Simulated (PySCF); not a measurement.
Gas-phase reaction: SiCl4 + O ⇌ SiOCl2 + Cl2

Computed with PySCF and rigid-rotor harmonic-oscillator thermochemistry at 1 bar. † marks an energy on the PBE0/def2-TZVP geometry and frequencies; other levels use their own. CCSD(T) freezes the core. 6-31G* has spherical d functions here. Open shells (unrestricted): O (multiplicity 3); the rest are closed-shell singlets. Spin-orbit splitting is ignored; it lowers the true energy and changes the entropy of O. B3LYP is the form with VWN-RPA correlation. SiOCl2: computed as isolated molecules; such fragments, hydroxides, amides, oligomers or adducts are transient or little studied in the gas. CCSD(T) isn't extrapolated to the basis-set limit.

r2SCAN/def2-TZVP† gives ΔH°(298 K) = -41 kJ.

Problem. What do HF/6-31G*, B3LYP/def2-TZVP†, CCSD(T)/def2-TZVPP† give?

Solution. HF/6-31G*: 235 kJ; B3LYP/def2-TZVP†: -65 kJ; CCSD(T)/def2-TZVPP†: -25 kJ. For scale, ΔH°(298 K) is -41 kJ at this level, -36 kJ at ωB97M-V/def2-TZVP†, and runs from -653 to 235 kJ over the 20 levels computed.
